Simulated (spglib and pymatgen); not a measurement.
# Eu₃Ag₂ in P4/mbm

```cif
data_Ag4Eu6
_chemical_formula_sum 'Eu6 Ag4'
_space_group_name_H-M_alt 'P4/mbm'
_space_group_IT_number 127
_space_group_name_Hall '-P 4 2ab'
_cell_length_a 8.43466
_cell_length_b 8.43466
_cell_length_c 4.35451
_cell_angle_alpha 90.000
_cell_angle_beta 90.000
_cell_angle_gamma 90.000
loop_
_atom_site_label
_atom_site_type_symbol
_atom_site_symmetry_multiplicity
_atom_site_Wyckoff_symbol
_atom_site_fract_x
_atom_site_fract_y
_atom_site_fract_z
_atom_site_occupancy
Eu1 Eu 4 h 0.16565 0.33435 0.50000 1
Eu2 Eu 2 a 0.00000 0.00000 0.00000 1
Ag1 Ag 4 g 0.37708 0.12292 0.00000 1
```

Q: Decompose the zone-centre vibrations into irreducible representations and say which are IR or Raman active.

A: Point group 4/mmm, 10 atoms in the primitive cell, 30 modes. Γ = 2A1g + 2A2g + 2B1g + 2B2g + 2Eg + A1u + 3A2u + 2B1u + 6Eu. Acoustic: A2u + Eu. IR active: 2A2u + 5Eu. Raman active: 2A1g + 2B1g + 2B2g + 2Eg. Silent: 2A2g + A1u + 2B1u. (Labels as in phonopy's character tables, standard setting.)

Coordinates from mp-621667 of the Materials Project (computed, not measured). Worked out with spglib and pymatgen to 0.01 Å.
